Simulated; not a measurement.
# A self-consistent single point of a (110) slab of TiAl (cut from a parent of space group no. 123; 10 atoms in the cell) with the unnamed code

Computed with PBE, PAW files (plane waves; the unnamed code).

Input:

Input for the unnamed code:
```yaml
# AlTi
crystal:
  lattice:
    - [4.09035000, 0.00000000, 0.00000000]
    - [0.00000000, 4.02223600, 0.00000000]
    - [0.00000000, 0.00000000, 22.04452000]
  atoms:
    - { symbol: Ti, position: [0.00000000, 0.75000000, 0.31753900] }
    - { symbol: Al, position: [0.50000000, 0.25000000, 0.31753900] }
    - { symbol: Ti, position: [0.00000000, 0.25000000, 0.40876900] }
    - { symbol: Al, position: [0.50000000, 0.75000000, 0.40876900] }
    - { symbol: Ti, position: [0.00000000, 0.75000000, 0.50000200] }
    - { symbol: Al, position: [0.50000000, 0.25000000, 0.50000200] }
    - { symbol: Ti, position: [0.00000000, 0.25000000, 0.59123100] }
    - { symbol: Al, position: [0.50000000, 0.75000000, 0.59123100] }
    - { symbol: Ti, position: [0.00000000, 0.75000000, 0.68246100] }
    - { symbol: Al, position: [0.50000000, 0.25000000, 0.68246100] }
basis:
  ecutwfc: 420.0 eV
kpoints:
  mp_grid:
    grid: [5, 6, 1]
hamiltonian:
  xc: pbe
  pseudopotentials:
    paw: { folder: ./paw }
    kind: paw
scf:
  occupations:
    method: gaussian
    width: 0.1 eV
output:
  forces: true
  eigenvalues: true
  stress: true
```

Output, abridged:

```
WARN the atoms were moved onto the symmetric positions of the space group found under crystal.symmetry.tolerance 1.0e-5 (fractional …
WARN dft: RAYON_NUM_THREADS=1 ignored (pool sized by the plan → 1); use --threads N
Pseudopotentials: kind: paw
Pseudopotential: Ti, paw, valence charge 12
Pseudopotential: Al, paw, valence charge 3
Crystal: 10 atoms, lattice volume = 362.684 Å³
Basis set: ecut = 420 eV, 7101 PW (Γ), exchange–correlation on 60×54×300 points (8 copies of the dense FFT grid, shifted against one another)
Bands: 48, of which v1, the nominal top of the filled ones, is band 38 counted from 1 (37 counted from 0)
Symmetry: 8 space group operations
Space group: Pmmm (ITA 47), of the structure as read, at distance tolerance 7.1e-5 Å
k-points: 12 of 30
Initial density: superposition of atomic densities (neutral atoms: chi_scale 0, normalization atom)
Initial wavefunctions: pseudopotential atomic-orbital guess
Eigensolver: davidson
Functional: x = pbe(κ = 0.804, μ = 0.2195149727645171), c = pbe(β = 0.06672455060314922)
SCF iter   1: F=—  HF=-15191.606552 eV  |F-HF|=—  |Δ(HF+E_count)|=         —  Δρ=4.80e-2  dr2=7.48e1  ethr=3.10e-3  ⟨swp⟩=8.9  Hψ=2945  notcnv=0
all-band conjugate gradients solve this SCF's bands
preconditioner: auto → LDOS
SCF iter   2: F=—  HF=-15194.475550 eV  |F-HF|=—  |Δ(HF+E_count)|=    2.87e0  Δρ=9.14e-2  dr2=2.67e2  ethr=3.10e-3  ⟨swp⟩=8.4  Hψ=2365  notcnv=0  defer=36  recentre
SCF iter   3: F=—  HF=-15187.416462 eV  |F-HF|=—  |Δ(HF+E_count)|=    7.06e0  Δρ=2.54e-2  dr2=1.68e1  ethr=3.10e-3  ⟨swp⟩=6.6  Hψ=1976  notcnv=0  defer=35
SCF iter   4: F=—  HF=-15186.506325 eV  |F-HF|=—  |Δ(HF+E_count)|=   9.10e-1  Δρ=5.39e-3  dr2=2.69e-1  ethr=3.10e-3  ⟨swp⟩=4.1  Hψ=968  notcnv=0  defer=30
SCF iter   5: F=—  HF=-15186.486724 eV  |F-HF|=—  |Δ(HF+E_count)|=   1.96e-2  Δρ=3.76e-3  dr2=2.05e-1  ethr=3.59e-4  ⟨swp⟩=4.2  Hψ=1193  notcnv=0  defer=32
SCF iter   6: F=—  HF=-15186.479938 eV  |F-HF|=—  |Δ(HF+E_count)|=   6.79e-3  Δρ=1.36e-3  dr2=5.87e-2  ethr=2.74e-4  ⟨swp⟩=2.0  Hψ=653  notcnv=0  defer=32
SCF iter   7: F=—  HF=-15186.478568 eV  |F-HF|=—  |Δ(HF+E_count)|=   1.37e-3  Δρ=3.81e-4  dr2=3.75e-3  ethr=7.83e-5  ⟨swp⟩=1.3  Hψ=564  notcnv=0  defer=32
SCF iter   8: F=—  HF=-15186.478423 eV  |F-HF|=—  |Δ(HF+E_count)|=   1.44e-4  Δρ=1.00e-4  dr2=8.48e-5  ethr=5.01e-6  ⟨swp⟩=2.2  Hψ=726  notcnv=0  defer=32
SCF iter   9: F=—  HF=-15186.478475 eV  |F-HF|=—  |Δ(HF+E_count)|=   5.17e-5  Δρ=3.87e-5  dr2=9.04e-6  ethr=1.13e-7  ⟨swp⟩=2.8  Hψ=911  notcnv=0  defer=33
SCF iter  10: F=—  HF=-15186.478474 eV  |F-HF|=—  |Δ(HF+E_count)|=   8.81e-7  Δρ=6.50e-6  dr2=3.29e-7  ethr=1.21e-8  ⟨swp⟩=2.0  Hψ=825  notcnv=0  defer=33
SCF iter  11: F=-15186.478474 eV  HF=-15186.478474 eV  |F-HF|=3.89e-9  |Δ(HF+E_count)|=   7.25e-8  Δρ=2.36e-6  dr2=2.69e-8  ethr=1.33e-10  ⟨swp⟩=18.5  Hψ=3191  notcnv=0
SCF 1 converged in 11 iterations: F = -15186.478474 eV  dr2 = 2.69e-8
SCF converged after 11 iterations
Free energy (F): -15186.478474 eV
Harris-Foulkes:  -15186.478474 eV  (|F-HF|=3.89e-9)
Internal energy: -15186.426674 eV  (E = F + TS)
E sigma→0 (E₀):  -15186.452574 eV
Entropy (-TS):   -0.051800 eV (-5.180 meV/atom)
Fermi energy:    2.774520 eV
--- Per-component energies (eV) ---
  E_band       = -1437.324153
  E_kinetic    = 1507.773094
  E_local      = -39901.560897  (includes V_loc(G=0)·N_el)
  E_nonlocal   = 357.025940
  E_hartree    = 19175.351058
  E_xc         = -763.527245
  E_vxc        = -865.363401  (∫ρ·V_xc dr)
  E_paw        = -7558.459527  (= ΣΔE_a)
  E_vpaw       = -885.906256  (= ΣTr[D̂ρ^β])
  E_aug_tail   = -0.000435  (compensation charges beyond the density's cutoff)
  E_ewald      = 11996.971338
  E_smearing   = -0.051800  (= −TS)
  E_closure    = 0.000000  (closes the sum)
  Σ components = -15186.478474   (vs F -15186.478474, Δ=0.00e0)
--- Forces (eV/Å), atoms counted from 1 ---
  atom   1  Ti     0.00000000     0.00000000     0.45054703
  atom   2  Al     0.00000000     0.00000000     0.16645734
  atom   3  Ti     0.00000000     0.00000000    -0.00322348
  atom   4  Al     0.00000000     0.00000000    -0.33918797
  atom   5  Ti     0.00000000     0.00000000     0.00000000
  atom   6  Al    -0.00000000     0.00000000     0.00000000
  atom   7  Ti     0.00000000     0.00000000     0.00322348
  atom   8  Al     0.00000000     0.00000000     0.33918797
  atom   9  Ti     0.00000000     0.00000000    -0.45054703
  atom  10  Al     0.00000000     0.00000000    -0.16645734
  max |Σ_I F_I| component: 5.55e-17 eV/Å
--- Stress (GPa, compression-positive) ---
       -2.253510       0.000000       0.000000
        0.000000      -3.749779       0.000000
        0.000000       0.000000      -1.584292
  P = ⅓ Tr σ = -2.5292 GPa (-25.292 kbar)
  The stress holds the Pulay correction. Without it, at fixed plane waves, as pw.x and ABINIT print it: P = -2.5472 GPa
--- Band table (eV; the first three rows and the last of 12) ---
  k-point 0: bands = ["-54.2251", "-54.2251", "-53.8345", "-53.7569", "-53.7392", "-30.6229", "-30.6227", "-30.4594", "-30.4594", "-30.4240", "-30.4218", "-30.2211", "-30.1710", "-30.1609", "-30.1450", "-30.1357", "-29.9727", "-29.9483", "-29.8655", [...]
  k-point 1: bands = ["-54.2246", "-54.2246", "-53.8306", "-53.7571", "-53.7432", "-30.6255", "-30.6247", "-30.4586", "-30.4586", "-30.4296", "-30.4273", "-30.2165", "-30.1713", "-30.1675", "-30.1497", "-30.1475", "-29.9672", "-29.9528", "-29.8536", [...]
  k-point 2: bands = ["-54.2237", "-54.2237", "-53.8217", "-53.7575", "-53.7524", "-30.6299", "-30.6296", "-30.4570", "-30.4570", "-30.4395", "-30.4387", "-30.2044", "-30.1893", "-30.1718", "-30.1621", "-30.1587", "-29.9716", "-29.9434", "-29.8514", [...]
  k-point 11: bands = ["-54.2228", "-54.2228", "-53.8158", "-53.7577", "-53.7573", "-30.6323", "-30.6301", "-30.4654", "-30.4654", "-30.4451", "-30.4405", "-30.2044", "-30.2012", "-30.1834", "-30.1826", "-30.1577", "-29.9825", "-29.9250", [...]
```

The run converged in 11 iterations.

The starting cell has typed, rounded lattice constants, without a prior relaxation at this level. The slab is cut from that crystal, and its faces are unrelaxed. Its lattice was rescaled by up to half a per cent. Spin polarisation is off.
